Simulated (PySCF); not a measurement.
Gas-phase reaction: 6 CH2Cl2 + C4H8 (isobutene) ⇌ 4 CH3CCl3 + 2 CH4

Computed with PySCF (xtb for GFN2) and rigid-rotor harmonic-oscillator thermochemistry at 1 bar. † marks an energy on the PBE0/def2-TZVP geometry and frequencies; other levels use their own. MP2 freezes the core. All species are closed-shell singlets. MP2 isn't extrapolated to the basis-set limit; its ΔH°(298 K) is -236.9 kJ in def2-SVP and -178.6 kJ in def2-TZVPP. The harmonic model lacks anharmonicity and excited electronic states, which grow with temperature; levels with a mode under 35 cm⁻¹ are left out. Internal rotation in C4H8 (isobutene), CH3CCl3 is treated as a harmonic vibration of one conformer, which makes the entropy rough.

ΔH° and ΔS° at 298 K: GFN2-xTB -275 kJ, -249 J/K; MP2/def2-SVP† -237 kJ, -260 J/K; PBE0/def2-SVP† -170 kJ, -260 J/K; PBE0/def2-TZVP -113 kJ, -260 J/K; r2SCAN/def2-TZVP† -147 kJ, -260 J/K.

Q: With the heat capacities included, give log10 K (1 bar) at 500, 800, 1600, 2000, 2500 K from GFN2-xTB, MP2/def2-SVP†, PBE0/def2-SVP†, PBE0/def2-TZVP, r2SCAN/def2-TZVP†.

A: 
```tsv
T (K)	GFN2-xTB	MP2/def2-SVP†	PBE0/def2-SVP†	PBE0/def2-TZVP	r2SCAN/def2-TZVP†
500	16.0	11.4	4.5	-1.5	2.1
800	5.6	2.6	-1.7	-5.5	-3.2
1600	-2.8	-4.4	-6.5	-8.4	-7.3
2000	-4.4	-5.7	-7.4	-8.9	-8.0
2500	-5.6	-6.7	-8.1	-9.3	-8.5
```
